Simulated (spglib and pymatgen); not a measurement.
## Ba$_{3}$Nb$_{2}$ZnO$_{9}$ in P-3m1

Space group P-3m1 (No. 164); a = b = 5.871 Å, c = 7.212 Å, α = β = 90.00°, γ = 120.00°

```
atom  site  symmetry       x       y       z
----  ----  --------  ------  ------  ------
Ba      2d       3m.  0.6667  0.3333  0.3345
Ba      1a      -3m.  0.0000  0.0000  0.0000
Nb      2d       3m.  0.3333  0.6667  0.1773
Zn      1b      -3m.  0.0000  0.0000  0.5000
O       6i       .m.  0.1720  0.3440  0.3245
O       3e     .2/m.  0.0000  0.5000  0.0000
```

**Question.** Generate every atomic position in the conventional cell.

**Answer.** 15 atoms, in fractional coordinates:

```tsv
atom	x	y	z
Ba	0.3333	0.6667	0.6655
Ba	0.6667	0.3333	0.3345
Ba	0.0000	0.0000	0.0000
Nb	0.3333	0.6667	0.1773
Nb	0.6667	0.3333	0.8227
Zn	0.0000	0.0000	0.5000
O	0.1720	0.3440	0.3245
O	0.1720	0.8280	0.3245
O	0.3440	0.1720	0.6755
O	0.6560	0.8280	0.3245
O	0.8280	0.1720	0.6755
O	0.8280	0.6560	0.6755
O	0.0000	0.5000	0.0000
O	0.5000	0.0000	0.0000
O	0.5000	0.5000	0.0000
```

Structure: Materials Project mp-7249, relaxed with DFT. (spglib and pymatgen; tolerance 0.01 Å.)
